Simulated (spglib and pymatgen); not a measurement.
## TiCrP in P-62m

Space group P-62m (No. 189); a = 6.377 Å, b = 6.377 Å, c = 3.232 Å, α = 90.00°, β = 90.00°, γ = 120.00°

```
atom  site  symmetry       x       y       z
----  ----  --------  ------  ------  ------
Ti      3g       m2m  0.4044  0.4044  0.5000
Cr      3f       m2m  0.0000  0.2540  0.0000
P       2c      -6..  0.3333  0.6667  0.0000
P       1b      -62m  0.0000  0.0000  0.5000
```

Problem. Decompose the zone-centre vibrations into irreducible representations and say which are IR or Raman active.

Solution. Point group -6m2, 9 atoms in the primitive cell, 27 modes. Γ = 2A1' + 2A2' + 7E' + A1'' + 4A2'' + 2E''. Acoustic: E' + A2''. IR active: 6E' + 3A2''. Raman active: 2A1' + 6E' + 2E''. Silent: 2A2' + A1''. (Labels as in phonopy's character tables, standard setting.)

Problem. Can this crystal be polar, piezoelectric or chiral, and how many independent tensor components has it?

Solution. 
```
Quantity                                                                                Value
------------------------  -------------------------------------------------------------------
Point group                                                                              -6m2
Centre of inversion                                                                        no
Chiral (Sohncke) group                                                                     no
Spontaneous polarisation                                                            forbidden
Dielectric tensor                                       2 independent; non-zero ε11, ε22, ε33
Piezoelectric tensor                                    1 independent; non-zero d11, d12, d26
Elastic tensor            5 independent; non-zero C11, C12, C13, C22, C23, C33, C44, C55, C66
```

(Cartesian frame: a along x, b in the xy plane; Voigt indices.)

The structure is the DFT-relaxed one (GGA, GGA+U or r2SCAN) of Materials Project entry mp-11580. Worked out with spglib and pymatgen to 0.01 Å.
